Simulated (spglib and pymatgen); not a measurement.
Space group Fd-3m, origin choice 1 (No. 227); a = 10.672 Å, b = 10.672 Å, c = 10.672 Å, α = 90.00°, β = 90.00°, γ = 90.00°

```json
[
 {"atom": "Y", "site": "16c", "symmetry": ".-3m", "x": "0.1250", "y": "0.1250", "z": "0.1250"},
 {"atom": "Pb", "site": "16d", "symmetry": ".-3m", "x": "0.6250", "y": "0.6250", "z": "0.6250"},
 {"atom": "O", "site": "48f", "symmetry": "2.mm", "x": "0.0000", "y": "0.0000", "z": "0.2770"},
 {"atom": "O", "site": "8a", "symmetry": "-43m", "x": "0.0000", "y": "0.0000", "z": "0.0000"}
]
```

**Question.** Decompose the zone-centre vibrations into irreducible representations and say which are IR or Raman active.

**Answer.** Point group m-3m, 22 atoms in the primitive cell, 66 modes. Γ = A1g + Eg + 2T1g + 4T2g + 3A2u + 3Eu + 8T1u + 4T2u. Acoustic: T1u. IR active: 7T1u. Raman active: A1g + Eg + 4T2g. Silent: 2T1g + 3A2u + 3Eu + 4T2u. (Labels as in phonopy's character tables, standard setting.)

**Question.** Can this crystal be polar, piezoelectric or chiral, and how many independent tensor components has it?

**Answer.** 
```
Property                                                                               Result
------------------------  -------------------------------------------------------------------
Point group                                                                              m-3m
Centre of inversion                                                                       yes
Chiral (Sohncke) group                                                                     no
Spontaneous polarisation                                                            forbidden
Dielectric tensor                                       1 independent; non-zero ε11, ε22, ε33
Piezoelectric tensor                                                                 all zero
Elastic tensor            3 independent; non-zero C11, C12, C13, C22, C23, C33, C44, C55, C66
```

(Cartesian frame: a along x, b in the xy plane; Voigt indices.)

The structure is the DFT-relaxed one (GGA, GGA+U or r2SCAN) of Materials Project entry mp-752849. Analysis: spglib and pymatgen, 0.01 Å.
